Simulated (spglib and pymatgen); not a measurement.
TeS$_{7}$Br$_{2}$: a form to analyse

Data:

```
CELL_PARAMETERS angstrom
      9.82652     0.00000     0.00000
      0.00000     9.03503     0.00000
      0.00000     0.00000    13.53471
ATOMIC_POSITIONS crystal
  Te 0.80153 0.25000 0.90484
  Te 0.19847 0.75000 0.09516
  Te 0.69847 0.75000 0.40484
  Te 0.30153 0.25000 0.59516
  S  0.67434 0.03771 0.97924
  S  0.32566 0.96229 0.02076
  S  0.82566 0.96229 0.47924
  S  0.17434 0.03771 0.52076
  S  0.17434 0.46229 0.52076
  S  0.82566 0.53771 0.47924
  S  0.32566 0.53771 0.02076
  S  0.67434 0.46229 0.97924
  S  0.76093 0.97263 0.10567
  S  0.23907 0.02737 0.89433
  S  0.73907 0.02737 0.60567
  S  0.26093 0.97263 0.39433
  S  0.26093 0.52737 0.39433
  S  0.73907 0.47263 0.60567
  S  0.23907 0.47263 0.89433
  S  0.76093 0.52737 0.10567
  S  0.65353 0.06835 0.22116
  S  0.34647 0.93165 0.77884
  S  0.84647 0.93165 0.72116
  S  0.15353 0.06835 0.27884
  S  0.15353 0.43165 0.27884
  S  0.84647 0.56835 0.72116
  S  0.34647 0.56835 0.77884
  S  0.65353 0.43165 0.22116
  S  0.75636 0.25000 0.27220
  S  0.24364 0.75000 0.72780
  S  0.74364 0.75000 0.77220
  S  0.25636 0.25000 0.22780
  Br 0.98958 0.25000 0.03858
  Br 0.01042 0.75000 0.96142
  Br 0.51042 0.75000 0.53858
  Br 0.48958 0.25000 0.46142
  Br 0.57405 0.25000 0.79204
  Br 0.42595 0.75000 0.20796
  Br 0.92595 0.75000 0.29204
  Br 0.07405 0.25000 0.70796
```

Q: Determine the space group and list the independent atoms.

A: Orthorhombic, point group mmm, Pearson symbol oP40; the primitive cell holds 40 atoms. Sites, in one of the equivalent choices of origin:

Space group Pnma (No. 62); a = 9.8265 Å, b = 9.0350 Å, c = 13.5347 Å, α = 90.00°, β = 90.00°, γ = 90.00°

```
atom  site  symmetry       x       y       z
----  ----  --------  ------  ------  ------
Te      4c       .m.  0.1985  0.7500  0.0952
S       8d         1  0.1743  0.0377  0.5208
S       8d         1  0.2391  0.0274  0.8943
S       8d         1  0.1535  0.0684  0.2788
S       4c       .m.  0.2564  0.2500  0.2278
Br      4c       .m.  0.4896  0.2500  0.4614
Br      4c       .m.  0.0740  0.2500  0.7080
```

The structure is the DFT-relaxed one (GGA, GGA+U or r2SCAN) of Materials Project entry mp-1201162. (spglib and pymatgen; tolerance 0.01 Å.)
